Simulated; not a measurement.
An input for the program (Cs2HgSe2 (Pbam)):

```yaml
crystal:
  lattice:
    - [8.1849, 0.0, 0.0]
    - [0.0, 10.3302, 0.0]
    - [0.0, 0.0, 4.7112]
  atoms:
    - { symbol: Cs, position: [0.39222, 0.83311, 0.5] }
    - { symbol: Cs, position: [0.60778, 0.16689, 0.5] }
    - { symbol: Cs, position: [0.89222, 0.66689, 0.5] }
    - { symbol: Cs, position: [0.10778, 0.33311, 0.5] }
    - { symbol: Hg, position: [0.5, 0.5, 0.0] }
    - { symbol: Hg, position: [0.0, 0.0, 0.0] }
    - { symbol: Se, position: [0.23025, 0.59445, 0.0] }
    - { symbol: Se, position: [0.76975, 0.40555, 0.0] }
    - { symbol: Se, position: [0.73025, 0.90555, 0.0] }
    - { symbol: Se, position: [0.26975, 0.09445, 0.0] }
kpoints:
  mp_grid: { grid: [2, 2, 2] }
hamiltonian:
  xc: pbe
  pseudopotentials: { kind: paw, paw: { folder: soft_1 } }
scf:
  occupations: { method: fixed }
gw:
  n_empty_bands: 1661
  ecut_chi: 150
  qp_bands: [v3, c3]
  qp_kpoints: band_edges
  screening: { model: contour_deformation }
```

```sh
dft run input.yaml --threads 2 --pin off --max-ram 92160MiB --backend cuda --events-out ev --progress --plain --runs-dir out --devices 1 --max-vram 13GiB
```

Q: How long will it take on 1 × NVIDIA H100 80GB HBM3 (shared by 6 runs) with 2 threads of AMD EPYC 7R13 (Zen 3), shared host, and how much memory?

It took 71 s; on shared hardware allow 36 s to 2.4 min. Peak host memory was 6.7 GiB. The sizes that set the cost: 7743 plane waves a state, 8 irreducible k points, 1731 bands summed, 1661 plane waves in the screening and 10 SCF cycles.

The screening grows as filled bands × empty bands × pairs of k points, times the square of the screening basis for the matrix.

[Paths, hosts, dates, memory and timing lines, banners, echoed tables and standing remarks are left out of the program output.]

[Logs are printed without paths, hosts, clocks, repeated set-up lines and the standing remarks that a program may print on its own settings, such as how far it seeks lower states.]

[Runs of the session that timed out or met a known fault of the program may be left out.]

[Cells called generated may have been cut or substituted from an entry of the Crystallography Open Database or the Materials Project.]

[Hosts, paths, dates, database ids (printed as entryN), source tags and the programs' standing remarks are cut or masked in the printed files.]
